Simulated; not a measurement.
A thermal frame of Si (diamond structure), cell Si64, begun in the crystal structure [in the run: it stayed crystalline; mean temperature 294 K (target 300 K); density 2.28 g/cm³], from MD with r2SCAN at 300 K. Calculation: r2SCAN (plane waves, PAW).

* **plane-wave cutoff**: 500 eV
* **k-points**: Γ only
* **Fermi-Dirac width**: 0.026 eV
* **spin**: not polarised; no spin-orbit coupling

A check of the k-sampling: on the last frame of the same run a denser mesh moved the r2SCAN forces by 0.028 eV/Å rms, the static pressure by -0.78 GPa and the free energy by -101 meV/atom.

```yaml
crystal:
  lattice:
    - [10.93174, 0.00000, 0.00000]
    - [0.00000, 10.93174, 0.00000]
    - [0.00000, 0.00000, 10.93174]
  atoms:
    - { symbol: Si, position: [0.99433, 0.99606, 0.27177] }
    - { symbol: Si, position: [0.11854, 0.36515, 0.13496] }
    - { symbol: Si, position: [0.99380, 0.23958, 0.00808] }
    - { symbol: Si, position: [0.12220, 0.11954, 0.40003] }
    - { symbol: Si, position: [0.24363, 0.98530, 0.02036] }
    - { symbol: Si, position: [0.37222, 0.36247, 0.38152] }
    - { symbol: Si, position: [0.24418, 0.24182, 0.26187] }
    - { symbol: Si, position: [0.36986, 0.10596, 0.14257] }
    - { symbol: Si, position: [0.00504, 0.98726, 0.76865] }
    - { symbol: Si, position: [0.12266, 0.36479, 0.63908] }
    - { symbol: Si, position: [0.00022, 0.24406, 0.51680] }
    - { symbol: Si, position: [0.12144, 0.12070, 0.88876] }
    - { symbol: Si, position: [0.24988, 0.98765, 0.50935] }
    - { symbol: Si, position: [0.36762, 0.35929, 0.89338] }
    - { symbol: Si, position: [0.24082, 0.23567, 0.76646] }
    - { symbol: Si, position: [0.37218, 0.12534, 0.63968] }
    - { symbol: Si, position: [0.00107, 0.48867, 0.26109] }
    - { symbol: Si, position: [0.11844, 0.87015, 0.14112] }
    - { symbol: Si, position: [0.99524, 0.74522, 0.02321] }
    - { symbol: Si, position: [0.12007, 0.61384, 0.39362] }
    - { symbol: Si, position: [0.25442, 0.48991, 0.02704] }
    - { symbol: Si, position: [0.37091, 0.86443, 0.39465] }
    - { symbol: Si, position: [0.23877, 0.73468, 0.27376] }
    - { symbol: Si, position: [0.37309, 0.61579, 0.14271] }
    - { symbol: Si, position: [0.00676, 0.49419, 0.77192] }
    - { symbol: Si, position: [0.13241, 0.86511, 0.63322] }
    - { symbol: Si, position: [0.99699, 0.74411, 0.51434] }
    - { symbol: Si, position: [0.12535, 0.62606, 0.90188] }
    - { symbol: Si, position: [0.24817, 0.48109, 0.51713] }
    - { symbol: Si, position: [0.37157, 0.87307, 0.88770] }
    - { symbol: Si, position: [0.25692, 0.74150, 0.76942] }
    - { symbol: Si, position: [0.36867, 0.60963, 0.64735] }
    - { symbol: Si, position: [0.49829, 0.98527, 0.26716] }
    - { symbol: Si, position: [0.62938, 0.36178, 0.13032] }
    - { symbol: Si, position: [0.49448, 0.23425, 0.01318] }
    - { symbol: Si, position: [0.62796, 0.11873, 0.38412] }
    - { symbol: Si, position: [0.75163, 0.98685, 0.01446] }
    - { symbol: Si, position: [0.87666, 0.36793, 0.39442] }
    - { symbol: Si, position: [0.74811, 0.24336, 0.26307] }
    - { symbol: Si, position: [0.87304, 0.12146, 0.14298] }
    - { symbol: Si, position: [0.50267, 0.99967, 0.75676] }
    - { symbol: Si, position: [0.62258, 0.36743, 0.63789] }
    - { symbol: Si, position: [0.49656, 0.23872, 0.50946] }
    - { symbol: Si, position: [0.62348, 0.11404, 0.88849] }
    - { symbol: Si, position: [0.75295, 0.00156, 0.51263] }
    - { symbol: Si, position: [0.87038, 0.37418, 0.89073] }
    - { symbol: Si, position: [0.74651, 0.23991, 0.76886] }
    - { symbol: Si, position: [0.88134, 0.11972, 0.64235] }
    - { symbol: Si, position: [0.49999, 0.48550, 0.25544] }
    - { symbol: Si, position: [0.62056, 0.86037, 0.12869] }
    - { symbol: Si, position: [0.48890, 0.73759, 0.00818] }
    - { symbol: Si, position: [0.61445, 0.61522, 0.38833] }
    - { symbol: Si, position: [0.74110, 0.49634, 0.01370] }
    - { symbol: Si, position: [0.87199, 0.87081, 0.38581] }
    - { symbol: Si, position: [0.73938, 0.74509, 0.27043] }
    - { symbol: Si, position: [0.86492, 0.61779, 0.14511] }
    - { symbol: Si, position: [0.49809, 0.48166, 0.76430] }
    - { symbol: Si, position: [0.62752, 0.87288, 0.63128] }
    - { symbol: Si, position: [0.48721, 0.73923, 0.52058] }
    - { symbol: Si, position: [0.61649, 0.61395, 0.87973] }
    - { symbol: Si, position: [0.74662, 0.49456, 0.52493] }
    - { symbol: Si, position: [0.86846, 0.86583, 0.88406] }
    - { symbol: Si, position: [0.74473, 0.74199, 0.74850] }
    - { symbol: Si, position: [0.88231, 0.61737, 0.64642] }
```

Give the forces on atoms 2, 19, 35, 37, 43, 53 (eV/Å), the Kohn-Sham gap at the supercell's Γ point.


```
atom              Fx Fy Fz
----  --------------------
Si2     0.304 -0.418 0.072
Si19  -0.915 -0.097 -0.626
Si35    0.132 -0.183 0.300
Si37   -0.324 0.718 -0.023
Si43    0.391 0.675 -0.138
Si53    0.633 0.350 -0.409
```
Kohn-Sham gap at the supercell's Γ point: 0.70 eV
